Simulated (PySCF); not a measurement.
Gas-phase reaction: GeH2F2 + 2 HF ⇌ GeF4 + 4 H

Computed with PySCF and rigid-rotor harmonic-oscillator thermochemistry at 1 bar. † marks an energy on the PBE0/def2-TZVP geometry and frequencies. CCSD(T) freezes the core. Open shells (unrestricted): H (multiplicity 2); the rest are closed-shell singlets. Ge: all electrons, no relativistic terms. GeH2F2: computed as isolated molecules; such fragments, hydroxides, amides, oligomers or adducts are transient or little studied in the gas. CCSD(T) isn't extrapolated to the basis-set limit; its ΔH°(298 K) is 715.3 kJ in def2-SVP and 761.9 kJ in def2-TZVPP. The harmonic model lacks anharmonicity and excited electronic states, which grow with temperature; levels with a mode under 35 cm⁻¹ are left out.

ΔH° and ΔS° at 298 K: CCSD(T)/def2-SVP† 715 kJ, 137 J/K; HF/def2-TZVP† 546 kJ, 137 J/K; PBE/def2-TZVP† 732 kJ, 137 J/K; PBE0/def2-QZVP† 748 kJ, 137 J/K; ωB97M-V/def2-TZVP† 753 kJ, 137 J/K.

Q: With the heat capacities included, give log10 K (1 bar) at 600, 1200, 1400, 1600, 2000 K from CCSD(T)/def2-SVP†, HF/def2-TZVP†, PBE/def2-TZVP†, PBE0/def2-QZVP†, ωB97M-V/def2-TZVP†.

A: 
```json
[
 {"T (K)": "600", "CCSD(T)/def2-SVP†": "-54.6", "HF/def2-TZVP†": "-39.9", "PBE/def2-TZVP†": "-56.1", "PBE0/def2-QZVP†": "-57.5", "ωB97M-V/def2-TZVP†": "-57.9"},
 {"T (K)": "1200", "CCSD(T)/def2-SVP†": "-22.5", "HF/def2-TZVP†": "-15.2", "PBE/def2-TZVP†": "-23.3", "PBE0/def2-QZVP†": "-24.0", "ωB97M-V/def2-TZVP†": "-24.2"},
 {"T (K)": "1400", "CCSD(T)/def2-SVP†": "-17.9", "HF/def2-TZVP†": "-11.6", "PBE/def2-TZVP†": "-18.5", "PBE0/def2-QZVP†": "-19.1", "ωB97M-V/def2-TZVP†": "-19.3"},
 {"T (K)": "1600", "CCSD(T)/def2-SVP†": "-14.3", "HF/def2-TZVP†": "-8.8", "PBE/def2-TZVP†": "-14.9", "PBE0/def2-QZVP†": "-15.4", "ωB97M-V/def2-TZVP†": "-15.6"},
 {"T (K)": "2000", "CCSD(T)/def2-SVP†": "-9.3", "HF/def2-TZVP†": "-4.9", "PBE/def2-TZVP†": "-9.8", "PBE0/def2-QZVP†": "-10.2", "ωB97M-V/def2-TZVP†": "-10.3"}
]
```
